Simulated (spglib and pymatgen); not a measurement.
## TlV(SO4)2 in P321

```cif
data_O8S2TlV
_chemical_formula_sum 'V1 Tl1 S2 O8'
_space_group_name_H-M_alt 'P321'
_space_group_IT_number 150
_space_group_name_Hall 'P 3 2"'
_cell_length_a 5.16492
_cell_length_b 5.16492
_cell_length_c 8.42375
_cell_angle_alpha 90.000
_cell_angle_beta 90.000
_cell_angle_gamma 120.000
loop_
_atom_site_label
_atom_site_type_symbol
_atom_site_symmetry_multiplicity
_atom_site_Wyckoff_symbol
_atom_site_fract_x
_atom_site_fract_y
_atom_site_fract_z
_atom_site_occupancy
V1 V 1 a 0.00000 0.00000 0.00000 1
Tl1 Tl 1 b 0.00000 0.00000 0.50000 1
S1 S 2 d 0.33333 0.66667 0.20750 1
O1 O 6 g 0.13961 0.35610 0.14772 1
O2 O 2 d 0.33333 0.66667 0.38110 1
```

Question: Describe the stacking of atomic layers parallel to (110) and the surface mesh of an ideal cut.

Answer: Surface mesh 8.424 Å × 8.946 Å, angle 90.0°, area 75.36 Å². The stacking repeats (up to a lateral shift) every 2.582 Å. Layers (atoms within 0.1 Å grouped), per mesh:

```tsv
layer	height (Å)	atoms	gap to next (Å)
1	0.00	Tl V O2 S2	0.20
2	0.20	O2	0.91
3	1.10	O2	0.18
4	1.28	O2	1.30
```

The structure is the DFT-relaxed one (GGA, GGA+U or r2SCAN) of Materials Project entry mp-1208013. By spglib and pymatgen, symprec 0.01 Å.
